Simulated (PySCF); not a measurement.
Gas-phase reaction: TiCl4.H2O ⇌ TiCl3OH + H + Cl

Method: PySCF energies plus ideal-gas RRHO corrections (1 bar). † marks an energy on the PBE0/def2-TZVP geometry and frequencies; other levels use their own. 6-31G* has spherical d functions here. Open shells (unrestricted): H (multiplicity 2), Cl (multiplicity 2); the rest are closed-shell singlets. Spin-orbit splitting is ignored; it lowers the true energy and changes the entropy of Cl. B3LYP is the form with VWN-RPA correlation. Adducts (TiCl4.H2O) have no counterpoise correction, and HF, PBE, BLYP, B3LYP and PBE0 lack dispersion. TiCl4.H2O, TiCl3OH: computed as isolated molecules; such fragments, hydroxides, amides, oligomers or adducts are transient or little studied in the gas. Warning, point group unlike the PBE0 one: TiCl3OH (HF/6-31G*).

BLYP/def2-TZVP† gives ΔH°(298 K) = 432 kJ.

Question: What do PBE0/def2-QZVP†, B3LYP/def2-TZVP†, HF/6-31G* give?

Answer: PBE0/def2-QZVP†: 458 kJ; B3LYP/def2-TZVP†: 440 kJ; HF/6-31G*: 294 kJ. For scale, ΔH°(298 K) is 432 kJ at this level, 469 kJ at ωB97M-V/def2-TZVP†, and runs from 294 to 552 kJ over the 19 levels computed.
